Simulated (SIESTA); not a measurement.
Worked example: relaxation of the atoms of CaF2 (P1, 3 atoms in the cell) in SIESTA.

Computed with SIESTA with GGA PBE, numerical atomic orbitals DZP, PseudoDojo PBE standard norm-conserving potentials (rewritten from UPF to PSML).

The change in words: atoms moved at random; MD.TypeOfRun: default → CG; MD.Steps: default → 40; MD.MaxForceTol: default → 0.005 eV/Ang. Reference geometry:
```
CELL_PARAMETERS angstrom
      1.44074     0.83181     5.57833
     -1.44074     0.83181     5.57833
      0.00000    -1.66362     5.57833
ATOMIC_POSITIONS crystal
  Ca 0.00000 0.00000 0.00000
  F  0.75230 0.75230 0.75230
  F  0.58100 0.58100 0.58100
```

Reference input (self-consistent single point, DFT, GGA PBE, numerical atomic orbitals DZP, PseudoDojo PBE standard norm-conserving potentials (rewritten from UPF to PSML)): XC.functional = GGA; XC.authors = PBE; potentials = PseudoDojo PBE standard; PAO.BasisSize = DZP; PAO.EnergyShift = 0.01 Ry; MeshCutoff = 400 Ry; kgrid.MonkhorstPack = 7 7 7; OccupationFunction = MP; OccupationMPOrder = 1; ElectronicTemperature = 2320.9 K; MaxSCFIterations = 150; SCF.Mixer.Method = Pulay. This run's input differs from it in these lines:

```diff
@@ -17,5 +17,5 @@
 %block AtomicCoordinatesAndAtomicSpecies
-     0.000000000    0.000000000    0.000000000  1
-     0.752300000    0.752300000    0.752300000  2
-     0.581000000    0.581000000    0.581000000  2
+    -0.002631000    0.006777000   -0.001587000  1
+     0.754831000    0.741763000    0.754602000  2
+     0.581099000    0.584761000    0.580285000  2
 %endblock AtomicCoordinatesAndAtomicSpecies
@@ -42,2 +42,5 @@
 Diag.ParallelOverK           true
+MD.TypeOfRun                 CG
+MD.Steps                     40
+MD.MaxForceTol               0.005 eV/Ang
 WriteForces                  true
```

The program printed (abridged):

```
        iscf     Eharris(eV)        E_KS(eV)     FreeEng(eV)     dDmax    Ef(eV) dHmax(eV)
   scf:    1    -2380.824335    -2393.556801    -2393.556801  1.305981 -7.751613  5.768908
   scf:    2    -2395.348762    -2394.533506    -2394.533384  0.137290 -3.087320  3.781363
   scf:    3    -2395.148968    -2394.974065    -2394.974065  0.158424 -4.659011  0.913413
   scf:    4    -2394.989244    -2394.986574    -2394.986574  0.048865 -5.147437  0.344433
   scf:    5    -2394.980241    -2394.987536    -2394.987536  0.027551 -5.374298  0.253739
   scf:    6    -2394.992472    -2394.990599    -2394.990599  0.011119 -5.314527  0.055235
   scf:    7    -2394.990227    -2394.990588    -2394.990588  0.006242 -5.280056  0.062932
   scf:    8    -2394.990825    -2394.990734    -2394.990734  0.002400 -5.293249  0.014111
   scf:    9    -2394.990745    -2394.990742    -2394.990742  0.000700 -5.297297  0.000043
   scf:   10    -2394.990742    -2394.990742    -2394.990742  0.000002 -5.297298  0.000031
SCF Convergence by DM+H criterion
max |DM_out - DM_in|         :     0.0000016514
max |H_out - H_in|      (eV) :     0.0000306299
SCF cycle converged after 10 iterations

Using DM_out to compute the final energy and forces

siesta: E_KS(eV) =            -2394.9907

siesta: E_KS - E_eggbox =     -2394.9907

siesta: Atomic forces (eV/Ang):
     1    0.281524   -0.130919   -0.449925
     2   -0.228440    0.118098   -1.019960
     3   -0.054347    0.013569    1.467251
   Tot   -0.001263    0.000747   -0.002634
   Max    1.467251
   Res    0.629042    sqrt( Sum f_i^2 / 3N )
   Max    1.467251    constrained

Stress tensor Voigt[x,y,z,yz,xz,xy] (kbar):     -489.60     -479.73      168.35       -5.86        9.68       10.88
(Free)E + p*V (eV/cell)    -2388.3064
Target enthalpy (eV/cell)    -2394.9907

   [... lines left out ...]
outcell: Cell volume (Ang**3)        :     40.1112
        iscf     Eharris(eV)        E_KS(eV)     FreeEng(eV)     dDmax    Ef(eV) dHmax(eV)
siesta: FreeEng =     -2395.110909
siesta: Cell volume =         40.111188 Ang**3
siesta:         345.71897362        346.07943551  kBar
   [... lines left out ...]
              0.002   0.004   0.006   0.004   0.002
   3  7.621   1.913  -0.030   2.204   2.271   2.204  -0.303  -0.356  -0.303
              0.002   0.004   0.006   0.004   0.002

mulliken: Qtot =       24.000

Mulliken Atomic Populations:
Atom #   charge [q] valence [e]  Species
     1     1.237596    8.762404  Ca
     2    -0.617066    7.617066  F
     3    -0.620529    7.620529  F
 Total     0.000000
```

The run converged. 

Summary of the result:
```
Quantity                                                 Result
------------------------------------------------  -------------
Free energy E − TS                                -2395.1109 eV
Top of the valence band (on the code's own zero)       -9.94 eV
Gap on the k-point mesh                                 7.37 eV
Pressure                                              34.57 GPa
Largest force (vector length)                        0.003 eV/Å
Relaxation steps                                             14
```

The starting cell was generated: these elements placed on a structure prototype, without a prior relaxation; it need not be a known phase or ordering of this composition. For this run, on top of that: atoms moved at random. Values carry the incompleteness of an atom-centred basis. The basis of the alkali or alkaline-earth atoms may lack their empty d shell, which can raise the gap.

Cost on one core of a shared machine: roughly 20 min.
